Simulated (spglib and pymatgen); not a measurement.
```yaml
crystal:
  lattice:
    - [0.00000, 6.87049, 11.86555]
    - [2.92535, 0.00000, 11.86555]
    - [2.92535, 6.87049, 0.00000]
  atoms:
    - { symbol: Rb, position: [0.17920, 0.17920, 0.82080] }
    - { symbol: Rb, position: [0.82080, 0.82080, 0.17920] }
    - { symbol: Rb, position: [0.07080, 0.07080, 0.42920] }
    - { symbol: Rb, position: [0.42920, 0.42920, 0.07080] }
    - { symbol: V, position: [0.00000, 0.00000, 0.00000] }
    - { symbol: V, position: [0.25000, 0.25000, 0.25000] }
    - { symbol: Ag, position: [0.50000, 0.50000, 0.50000] }
    - { symbol: Ag, position: [0.75000, 0.75000, 0.75000] }
    - { symbol: S, position: [0.75610, 0.35240, 0.05324] }
    - { symbol: S, position: [0.35240, 0.75610, 0.83826] }
    - { symbol: S, position: [0.83826, 0.05324, 0.35240] }
    - { symbol: S, position: [0.05324, 0.83826, 0.75610] }
    - { symbol: S, position: [0.49390, 0.89760, 0.19676] }
    - { symbol: S, position: [0.89760, 0.49390, 0.41174] }
    - { symbol: S, position: [0.41174, 0.19676, 0.89760] }
    - { symbol: S, position: [0.19676, 0.41174, 0.49390] }
```

**Question.** Convert this structure to an XYZ file.

**Answer.** 
```xyz
16
Lattice="0.0000 6.8705 11.8656 2.9253 0.0000 11.8656 2.9253 6.8705 0.0000" Properties=species:S:1:pos:R:3 pbc="T T T"
Rb     2.9253     6.8705     4.2526
Rb     2.9253     6.8705    19.4785
Rb     1.4627     3.4352     1.6802
Rb     1.4627     3.4352    10.1854
V      0.0000     0.0000     0.0000
V      1.4627     3.4352     5.9328
Ag     2.9253     6.8705    11.8656
Ag     4.3880    10.3057    17.7983
S      1.1866     5.5606    13.1530
S      4.6641     8.1804    13.1530
S      1.1866     8.1804    10.5781
S      4.6641     5.5606    10.5781
S      3.2014     4.7452    16.5109
S      2.6493     8.9958    16.5109
S      3.2014     8.9958     7.2202
S      2.6493     4.7452     7.2202
```

Coordinates from mp-8901 of the Materials Project (computed, not measured). (spglib and pymatgen; tolerance 0.01 Å.)
